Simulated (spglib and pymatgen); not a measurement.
CeAl₄Si₂Rh structure problem

This cell was written in a non-standard basis with a shifted origin.

```yaml
crystal:
  lattice:
    - [-4.72835, 7.56347, 0.98877]
    - [3.60026, 4.73795, -0.79781]
    - [-2.69816, 9.26627, -2.32817]
  atoms:
    - { symbol: Al, position: [0.36948, 0.93174, 0.26105] }
    - { symbol: Al, position: [0.36948, 0.43174, 0.26105] }
    - { symbol: Al, position: [0.36948, 0.09028, 0.60251] }
    - { symbol: Al, position: [0.36948, 0.59028, 0.60251] }
    - { symbol: Ce, position: [0.86948, 0.76101, 0.43178] }
    - { symbol: Rh, position: [0.86948, 0.26101, 0.93178] }
    - { symbol: Si, position: [0.86948, 0.40508, 0.28771] }
    - { symbol: Si, position: [0.86948, 0.11694, 0.57585] }
```

Determine the space group and list the independent atoms.

Tetragonal, point group 4/mmm, Pearson symbol tP8; the primitive cell holds 8 atoms. Sites, in one of the equivalent choices of origin:

Space group P4/mmm (No. 123); a = b = 4.245 Å, c = 7.907 Å, α = β = γ = 90.00°

```csv
atom,site,symmetry,x,y,z
Ce,1b,4/mmm,0.0000,0.0000,0.5000
Al,4i,2mm.,0.0000,0.5000,0.1707
Si,2h,4mm,0.5000,0.5000,0.3559
Rh,1a,4/mmm,0.0000,0.0000,0.0000
```

The structure is the DFT-relaxed one (GGA, GGA+U or r2SCAN) of Materials Project entry mp-1078224. Worked out with spglib and pymatgen to 0.01 Å.
